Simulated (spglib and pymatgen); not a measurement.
```yaml
crystal:
  lattice:
    - [2.07643, -10.90982, 0.00000]
    - [2.07643, 10.90982, 0.00000]
    - [0.00000, 0.00000, 4.17016]
  atoms:
    - { symbol: Ce, position: [0.66840, 0.33160, 0.50000] }
    - { symbol: Ce, position: [0.33160, 0.66840, 0.50000] }
    - { symbol: Ni, position: [0.89040, 0.10960, 0.00000] }
    - { symbol: Ni, position: [0.10960, 0.89040, 0.00000] }
    - { symbol: Ge, position: [0.94270, 0.05730, 0.50000] }
    - { symbol: Ge, position: [0.05730, 0.94270, 0.50000] }
    - { symbol: Ge, position: [0.78350, 0.21650, 0.00000] }
    - { symbol: Ge, position: [0.21650, 0.78350, 0.00000] }
    - { symbol: Ge, position: [0.55720, 0.44280, 0.00000] }
    - { symbol: Ge, position: [0.44280, 0.55720, 0.00000] }
```

Compute the reciprocal basis b1, b2, b3 (a_i·b_j = 2π δ_ij).

rows in 1/Å:
```
 1.5130  -0.2880   0.0000
 1.5130   0.2880   0.0000
 0.0000   0.0000   1.5067
```

Zone volume 1.313 Å⁻³.

How many irreducible k-points remain of a Γ-centred 8×8×8 mesh, with time reversal?

105 of 512.

The structure is the DFT-relaxed one (GGA, GGA+U or r2SCAN) of Materials Project entry mp-1205748. Analysis: spglib and pymatgen, 0.01 Å.
